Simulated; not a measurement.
The program is run on CdSe (F-43m, 2 atoms in the cell), and the run fails. The aim is a self-consistent single point with DFT, PBEsol, plane waves, default PAW files made with PBE.

Cell that was meant: a = 4.3420 Å, b = 4.3420 Å, c = 4.3420 Å, α = 60.00°, β = 60.00°, γ = 60.00°.

Part of the input:

```yaml
  occupations:
    method: fixed
output:
  force: true
  eigenvalues: true
  stress: true
```

Output (repeated stretches shortened):

```
Error: YAML parse error: error: line 21 column 3: unknown field `force`, expected one of write_density, write_potential, write_potential_components, volumetric_format, write_bands, fatbands, populations, hubbard, elf, band_densities, bader, dos, optics, efg, charged_corrections, wannier, polarization, topological_invariants, transmission, current_voltage, crpa, pair_interaction, rpa_energy, embedding, core_levels, xc_energy_on_converged_density, boltztrap, local_orbitals, orbitals, eigenstates, states_by_energy, atomic_orbital_hamiltonian, active_space, given_orbital_levels, support_matrices, forces, stress, cutoff_correction, eigenvalues, band_residual_tolerance, publish_guard_bands
  --> <input>:21:3
   |
19 |     method: fixed
20 | output:
21 |   force: true
   |   ^ unknown field `force`, expected one of write_density, write_potential, write_potential_components, volumetric_format, write_bands, fatbands, [...]
22 |   eigenvalues: true
23 |   stress: true
   |
```

Task: From the messages shown, name the fault and mend the input.

Result: The program does not know the word force. To fix it, write forces. The program stopped before any SCF iteration.

An input that runs soundly differs in these lines (not the only fix; some lines may just follow from the change or write a value another way):
```diff
-  force: true
+  forces: true
```

With that input, the run converged in 6 iterations: free energy E − TS (on the zero of these files) -13609.4017 eV; top of the valence band (on the code's own zero) 6.94 eV; gap on the k-point mesh 0.43 eV; pressure -1.41 GPa (DFT, PBEsol, plane waves, default PAW files made with PBE).

On the sound input: the starting cell comes from a database of computed structures (which also holds hypothetical and non-ambient phases and stackings), without a prior relaxation at this level. The program's pressure includes its estimate of the finite-basis (Pulay) stress.

Keys are those of the program.
